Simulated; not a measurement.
# Pt(100) / 1 layer Au(100) / Pt(100): resistance against film thickness, part 3 of 3

Aim: what a thin film of another metal adds to the resistance, first Pt(100) / 1 layer Au(100) / Pt(100).

unnamed code; plane-wave DFT, LDA, PAW files; ballistic transport by layer matching (Landauer), zero bias; PAW set soft_1.

So far. Step 6 (With 9 layers, k-mesh 13×13×1, film layers 9): The conductance of the junction is 6.9e14 S/m², 0.64 % under the 7.0e14 S/m² of the last finished run, within the error estimates, leads' steps apart, of 4.9 and 4.3 %.

### Step 8. With 3 layers

A repeat with a changed input, to see how far the result depends on it.

This step: plane-wave DFT, LDA, PAW files; ballistic transport by layer matching (Landauer), zero bias; changed: hamiltonian.pseudopotentials = {"kind": "nc", "accuracy": "standard"}, hamiltonian.dispersion = "d4", hamiltonian.hubbard = {"sites": [{"species": "Au", "l": "d", "u_eff": 4.0}], "double_counting": "fll"}.

System of this step: Pt(100) / 3 layers Au(100) / Pt(100). The cell holds 12 atoms: 9 Pt and 3 Au. Cell: a = 2.773 Å, b = 2.773 Å, c = 24.263 Å, α = 90.0°, β = 90.0°, γ = 90.0°. It derives from Pt and Au. Regions: lead, 9 atoms (9 Pt); films, 3 atoms (3 Au). The structure is stacked along c, and the current runs across the ab planes.

input.yaml reads:

```yaml
crystal:
  lattice:
    - [2.7731313745, 0.0, 0.0]
    - [0.0, 2.7731313745, 0.0]
    - [0.0, 0.0, 24.2632837069]
  atoms:
    - { symbol: Pt, position: [0.0, 0.0, 0.0404087926] }
    - { symbol: Pt, position: [0.5, 0.5, 0.1212263779] }
    - { symbol: Pt, position: [0.0, 0.0, 0.2020439632] }
    - { symbol: Pt, position: [0.5, 0.5, 0.2828615485] }
    - { symbol: Au, position: [0.0, 0.0, 0.3687106299] }
    - { symbol: Au, position: [0.5, 0.5, 0.4595912074] }
    - { symbol: Au, position: [0.0, 0.0, 0.5504717849] }
    - { symbol: Pt, position: [0.5, 0.5, 0.6363208663] }
    - { symbol: Pt, position: [0.0, 0.0, 0.7171384515] }
    - { symbol: Pt, position: [0.5, 0.5, 0.7979560368] }
    - { symbol: Pt, position: [0.0, 0.0, 0.8787736221] }
    - { symbol: Pt, position: [0.5, 0.5, 0.9595912074] }
kpoints:
  mp_grid: { grid: [13, 13, 1] }
hamiltonian:
  xc: lda
  pseudopotentials: { kind: nc, accuracy: standard }
  dispersion: d4
  hubbard: { sites: [{ species: Au, l: d, u_eff: 4.0 }], double_counting: fll }
scf:
  occupations: { method: fermi_dirac, width: 0.1 }
output:
  transmission:
    leads: [[0, 1]]
    kmesh: [26, 26]
    e_range: [-0.27, 0.27]
    de: 0.036
  write_potential: true
  write_density: true
  volumetric_format: npy
```

The run is started by

```console
> dft run input.yaml --threads 4 --pin off --max-ram 8192MiB --backend cpu --events-out ev --progress --plain --runs-dir out
```

What it wrote:

```text
Warning: the engine holds no damping parameters fitted to this dispersion correction and functional, so the run takes those fitted to pbe (hamiltonian.dispersion, under Limitations)
Engine: dft, x86_64-unknown-linux-gnu
Pseudopotentials: kind: nc
Pseudopotential: Pt, nc, valence charge 18, recommended cutoff 1142.878222 eV (normal), Pt.nc.paw (PseudoDojo's, or run here from an input of PseudoDojo's; its table is named by hamiltonian.pseudopotentials.accuracy)
Pseudopotential: Au, nc, valence charge 19, recommended cutoff 1034.032677 eV (normal), Au.nc.paw (PseudoDojo's, or run here from an input of PseudoDojo's; its table is named by hamiltonian.pseudopotentials.accuracy)
Functional definition: SPW92
  exchange = slater_x
  correlation = pw_c
Crystal: 12 atoms, lattice volume = 186.591 Å³
Basis set: ecut = 1142.878222 eV, 16389 PW (Γ)
Bands: 132, of which v1, the nominal top of the filled ones, is band 110 counted from 1 (109 counted from 0)
Symmetry: 16 space group operations
Space group: P4/mmm (ITA 123), of the structure as read, at distance tolerance 5.7e-5 Å
k-points: 28 of 169
Non-local potential: Pt, projectors of the file, l = 0: 2, l = 1: 2, l = 2: 2, l = 3: 2
Non-local potential: Au, projectors of the file, l = 0: 2, l = 1: 2, l = 2: 2, l = 3: 1
Initial density: superposition of atomic densities (chi_scale 0.1, normalization cell, long waves of neutral atoms (reshape's long-wave potential 12.85 eV rms, cloud 2.72 Å wide))
Initial wavefunctions: pseudopotential atomic-orbital guess
Functional: x = slater, c = lda
SCF iter   1: F=—  HF=-44064.745571 eV  |F-HF|=—  |Δ(HF+E_count)|=         —  Δρ=9.60e-2  dr2=6.56e1  ethr=3.10e-3  ⟨swp⟩=7.6  Hψ=13915  notcnv=0  defer=132
preconditioner: auto → Kerker (q_TF=auto, 2.802 Å⁻¹)  [metal: Δε(μ)=0.021 eV  Ē_g=9.469 eV  σ=0.100 eV  W_gap=0.05  n_scr=72 (ndim 8)  ℏωp=30.1 eV  f_vac=0.000  D(μ)=12.39/eV (n_scr^D=154)]
SCF iter   2: F=—  HF=-44060.655330 eV  |F-HF|=—  |Δ(HF+E_count)|=    4.09e0  Δρ=5.99e-2  dr2=7.84e1  ethr=3.10e-3  ⟨swp⟩=3.1  Hψ=6601  notcnv=0  defer=247
SCF iter   3: F=—  HF=-44059.656231 eV  |F-HF|=—  |Δ(HF+E_count)|=   9.99e-1  Δρ=3.65e-2  dr2=2.12e1  ethr=3.10e-3  ⟨swp⟩=2.4  Hψ=4185  notcnv=0  defer=247
SCF iter   4: F=—  HF=-44059.035420 eV  |F-HF|=—  |Δ(HF+E_count)|=   6.21e-1  Δρ=1.39e-2  dr2=5.77e0  ethr=3.10e-3  ⟨swp⟩=1.6  Hψ=4270  notcnv=0  defer=252
SCF iter   5: F=—  HF=-44058.902862 eV  |F-HF|=—  |Δ(HF+E_count)|=   1.33e-1  Δρ=1.72e-2  dr2=8.77e0  ethr=2.63e-3  ⟨swp⟩=2.5  Hψ=3628  notcnv=0  defer=252
SCF iter   6: F=—  HF=-44058.745356 eV  |F-HF|=—  |Δ(HF+E_count)|=   1.58e-1  Δρ=6.27e-3  dr2=2.21e0  ethr=2.63e-3  ⟨swp⟩=1.6  Hψ=4257  notcnv=0  defer=260
SCF iter   7: F=—  HF=-44058.715626 eV  |F-HF|=—  |Δ(HF+E_count)|=   2.97e-2  Δρ=3.32e-3  dr2=4.36e-1  ethr=1.01e-3  ⟨swp⟩=2.5  Hψ=3623  notcnv=0  defer=260
SCF iter   8: F=—  HF=-44058.711470 eV  |F-HF|=—  |Δ(HF+E_count)|=   4.16e-3  Δρ=1.19e-3  dr2=2.62e-2  ethr=1.99e-4  ⟨swp⟩=1.4  Hψ=4229  notcnv=0  defer=262
SCF iter   9: F=—  HF=-44058.710990 eV  |F-HF|=—  |Δ(HF+E_count)|=   4.81e-4  Δρ=5.00e-4  dr2=1.98e-3  ethr=1.20e-5  ⟨swp⟩=1.5  Hψ=3505  notcnv=0  defer=262
SCF iter  10: F=—  HF=-44058.710934 eV  |F-HF|=—  |Δ(HF+E_count)|=   5.56e-5  Δρ=2.70e-4  dr2=2.08e-3  ethr=9.03e-7  ⟨swp⟩=2.0  Hψ=5681  notcnv=0  defer=262
SCF iter  11: F=—  HF=-44058.710902 eV  |F-HF|=—  |Δ(HF+E_count)|=   3.23e-5  Δρ=7.32e-5  dr2=3.90e-5  ethr=9.03e-7  ⟨swp⟩=1.3  Hψ=3440  notcnv=0  defer=262
SCF iter  12: F=—  HF=-44058.711842 eV  |F-HF|=—  |Δ(HF+E_count)|=   9.40e-4  Δρ=4.65e-5  dr2=2.34e-5  ethr=1.78e-8  ⟨swp⟩=1.7  Hψ=4919  notcnv=0  defer=262
SCF iter  13: F=—  HF=-44058.711842 eV  |F-HF|=—  |Δ(HF+E_count)|=   4.92e-7  Δρ=2.10e-5  dr2=1.13e-5  ethr=1.07e-8  ⟨swp⟩=1.2  Hψ=3438  notcnv=0  defer=262
SCF iter  14: F=—  HF=-44058.711841 eV  |F-HF|=—  |Δ(HF+E_count)|=   1.17e-7  Δρ=6.39e-6  dr2=1.44e-7  ethr=5.14e-9  ⟨swp⟩=1.1  Hψ=3440  notcnv=0  defer=262
SCF iter  15: F=—  HF=-44058.711841 eV  |F-HF|=—  |Δ(HF+E_count)|=   1.10e-8  Δρ=4.87e-6  dr2=2.19e-7  ethr=4.57e-11  ⟨swp⟩=16.6  Hψ=18520  notcnv=0
SCF iter  16: F=—  HF=-44058.711841 eV  |F-HF|=—  |Δ(HF+E_count)|=   2.11e-9  Δρ=5.21e-6  dr2=2.77e-7  ethr=6.57e-11  ⟨swp⟩=1.9  Hψ=3833  notcnv=0
SCF iter  17: F=-44058.711841 eV  HF=-44058.711841 eV  |F-HF|=8.05e-9  |Δ(HF+E_count)|=   9.63e-9  Δρ=7.48e-7  dr2=8.35e-9  ethr=4.57e-11  ⟨swp⟩=2.4  Hψ=8810  notcnv=0
SCF 1 converged in 17 iterations: F = -44058.711841 eV  dr2 = 8.35e-9
SCF converged after 17 iterations
Free energy (F): -44058.711841 eV
Harris-Foulkes:  -44058.711841 eV  (|F-HF|=8.05e-9)
Internal energy: -44058.196926 eV  (E = F + TS)
E sigma→0 (E₀):  -44058.454384 eV
Entropy (-TS):   -0.514916 eV (-42.910 meV/atom)
Fermi energy:    22.258056 eV
--- Per-component energies (eV) ---
  E_band       = -1881.195626
  E_kinetic    = 12613.553858
  E_local      = -24711.125228  (includes V_loc(G=0)·N_el)
  E_nonlocal   = 2107.204429
  E_hartree    = 6937.082107
  E_xc         = -7849.384130
  E_vxc        = -5708.571612  (∫ρ·V_xc dr)
  E_hubbard    = 1.183212  (on-site DFT+U / exact-exchange correction)
  E_vhub       = -56.423200  (the Hubbard potential's part of the band-sum identity)
  E_ewald      = -33147.725503
  E_disp       = -8.985671  (pairwise vdW)
  E_smearing   = -0.514916  (= −TS)
  E_closure    = 0.000000  (closes the sum)
  Σ components = -44058.711841   (vs F -44058.711841, Δ=0.00e0)
--- Band table (eV; the first three rows and the last of 28) ---
  k-point 0: bands = [... 106 lower, 21.5446, 21.7347, 21.7347, 21.8134, 21.9633, 22.0511, 22.1312, 22.2098, ... 18 higher]
  k-point 1: bands = [... 106 lower, 21.3387, 21.4546, 21.5597, 21.6205, 21.7701, 21.8646, 21.9629, 22.1319, ... 18 higher]
  k-point 2: bands = [... 106 lower, 21.0136, 21.3500, 21.4211, 21.7187, 21.8489, 22.0844, 22.2884, 22.3258, ... 18 higher]
  k-point 27: bands = [... 106 lower, 22.8999, 22.9263, 23.7053, 24.7061, 25.1365, 25.3235, 25.9181, 26.0811, ... 18 higher]
Occupation matrices written to <dir>
Error: transmission: the Hubbard projectors reach 10.4 Å along the current, further than the layers of crystal 0 that repeat its middle period. If it is a lead, lay that much of it and a period more on either side. If it is a film or a barrier, name the leads in `output.transmission.leads`
```

The job ended after 62 s (4 threads of AMD EPYC 7B13 (Zen 3), shared host; peak memory 4 GiB).

The run ended with an error after its SCF cycle had converged; no result of it is taken.

The program's message: “Error: transmission: the Hubbard projectors reach 10.4 Å along the current, further than the layers of crystal 0 that repeat its middle period. If it is a lead, lay that much of it and a period more o …”

### Step 9. Results

| Quantity | Value |
| --- | --- |
| area resistance, 1 layer | 0.421 fΩ m² |
| area resistance, 3 layers | 0.984 fΩ m² |
| area resistance, 5 layers | 0.972 fΩ m² |
| area resistance, 7 layers | 0.980 fΩ m² |
| area resistance, 9 layers | 0.988 fΩ m² |

What this shows: The stack adds 0.42 fΩ m² with 1 layer and 0.99 fΩ m² with 9. From 3 layers on no step exceeds the two runs' error estimates together, as expected where only the two interfaces scatter; half the mean, 0.49 fΩ m², is a rough coherent figure for one interface. Atoms sit on ideal sites and aren't relaxed. Spin-orbit coupling is left out, which matters for Au and Pt. Au(100) is compressed by 3.8 % in plane to fit Pt(100).

[Logs are printed without paths, hosts, clocks, repeated set-up lines and the standing remarks that a program may print on its own settings, such as how far it seeks lower states.]

[Hosts, paths, dates, database ids (printed as entryN), source tags and the programs' standing remarks are cut or masked in the printed files.]
